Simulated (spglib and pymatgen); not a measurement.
**CaZn5 structure problem**

```
CaZn5
1.0
    5.30702     0.00000     0.00000
   -2.65351     4.59601     0.00000
    0.00000     0.00000     4.19445
Ca Zn
1 5
Cartesian
  0.00000   0.00000   0.00000
  2.65351   0.00000   2.09722
  1.32675   2.29801   2.09722
 -1.32675   2.29801   2.09722
  0.00000   3.06401   0.00000
  2.65351   1.53200   0.00000
```

**Question.** Compute the reciprocal basis b1, b2, b3 (a_i·b_j = 2π δ_ij).

**Answer.** rows in 1/Å:
```
1.1839  0.6835  0.0000
0.0000  1.3671  0.0000
0.0000  0.0000  1.4980
```

Zone volume 2.425 Å⁻³.

**Question.** Reduce the Γ-centred 12×12×8 Monkhorst–Pack mesh by symmetry and time reversal: how many points are left?

**Answer.** 95 of 1152.

Coordinates from mp-1734 of the Materials Project (computed, not measured). By spglib and pymatgen, symprec 0.01 Å.
